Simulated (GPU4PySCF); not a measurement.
Hf(Cp)2(Me)2 (C₁₂H₁₆Hf), SMILES [CH3][Hf+2][CH3].c1cc[cH-]c1.c1cc[cH-]c1 (of its parts, which are bonded in the computed structure), neutral, multiplicity 1.

The structure is a stationary point at PBE-D3(BJ)/def2-TZVP. The spin state was assumed, not searched. The isomer is the one that the SMILES or the coordinates give; other isomers of the formula were not compared. The def2 effective core potentials stand for the cores of Hf; spin–orbit coupling is left out.

Calculation: PBE-D3(BJ)/def2-TZVP (GPU4PySCF).

Frequencies are harmonic and unscaled.

**Question.** Estimate the vibrational spectrum. (Estimate from the structure and the level; the computed values follow.)

**Answer.** 
```tsv
mode	ν (cm⁻¹)	IR (km/mol)	moving atoms (share of kinetic energy)
1	15	0.0	C 77 %, H 23 %
2	45	0.3	C 76 %, H 22 %
3	122	0.0	C 68 %, Hf 23 %, H 9 %
4	124	0.2	C 56 %, Hf 29 %, H 15 %
5	137	0.9	C 62 %, H 33 %
6	164	0.0	H 77 %, C 23 %
7	174	0.0	H 73 %, C 24 %
8	200	0.0	C 51 %, H 49 %
9	205	0.6	C 51 %, H 48 %
10	236	0.1	C 76 %, H 24 %
11	239	4.0	C 84 %, H 14 %
12	273	0.0	C 78 %, H 22 %
13	275	0.7	C 76 %, H 18 %
14	277	0.0	C 73 %, H 15 %, Hf 13 %
15	279	17.6	C 48 %, Hf 40 %, H 12 %
16	425	16.6	C 49 %, H 47 %
17	456	25.0	C 74 %, H 21 %
18	472	17.8	H 59 %, C 36 %
19	508	16.0	H 79 %, C 20 %
20	589	0.0	H 58 %, C 42 %
21	596	1.2	C 55 %, H 44 %
22	606	0.0	C 60 %, H 40 %
23	607	0.0	C 87 %, H 13 %
24	609	0.1	C 84 %, H 16 %
25	619	5.0	H 55 %, C 44 %
26	773	77.0	H 80 %, C 19 %
27	778	0.0	H 78 %, C 22 %
28	785	4.6	H 78 %, C 21 %
29	787	196.4	H 85 %, C 15 %
30	789	6.4	H 81 %, C 19 %
31	793	43.7	H 87 %, C 13 %
32	829	0.0	C 85 %, H 15 %
33	830	0.0	C 86 %, H 14 %
34	831	0.0	C 85 %, H 15 %
35	834	0.9	C 82 %, H 18 %
36	863	0.0	H 85 %, C 15 %
37	876	0.2	H 84 %, C 16 %
38	881	0.3	H 83 %, C 17 %
39	883	0.0	H 83 %, C 17 %
40	1005	3.9	H 69 %, C 31 %
41	1008	0.0	H 70 %, C 30 %
42	1009	21.3	H 69 %, C 31 %
43	1010	21.9	H 70 %, C 30 %
44	1050	0.0	H 83 %, C 17 %
45	1056	0.0	H 84 %, C 16 %
46	1058	0.6	H 83 %, C 17 %
47	1058	0.6	H 84 %, C 16 %
48	1126	22.1	H 81 %, C 19 %
49	1129	4.0	C 54 %, H 46 %
50	1129	0.0	C 90 %, H 10 %
51	1131	6.5	C 55 %, H 45 %
52	1242	0.0	H 77 %, C 23 %
53	1244	0.0	H 77 %, C 23 %
54	1366	1.1	C 90 %, H 10 %
55	1367	0.0	C 88 %, H 12 %
56	1370	0.4	C 90 %, H 10 %
57	1370	0.6	C 90 %, H 10 %
58	1388	6.7	H 94 %
59	1389	0.0	H 92 %
60	1394	3.5	H 94 %
61	1395	7.4	H 94 %
62	1430	0.8	C 68 %, H 32 %
63	1431	0.0	C 69 %, H 31 %
64	1431	0.8	C 68 %, H 32 %
65	1431	5.1	C 69 %, H 31 %
66	2937	10.6	H 97 %
67	2938	15.9	H 97 %
68	3015	8.7	H 91 %, C 9 %
69	3015	17.0	H 91 %, C 9 %
70	3016	0.0	H 91 %, C 9 %
71	3019	51.7	H 91 %, C 9 %
72	3159	0.0	H 92 %, C 8 %
73	3161	0.3	H 92 %, C 8 %
74	3162	0.0	H 92 %, C 8 %
75	3163	0.0	H 92 %
76	3173	1.6	H 91 %, C 9 %
77	3176	2.6	H 91 %, C 9 %
78	3180	0.0	H 91 %, C 9 %
79	3180	3.1	H 91 %, C 9 %
80	3189	0.0	H 90 %, C 10 %
81	3190	0.1	H 90 %, C 10 %
```
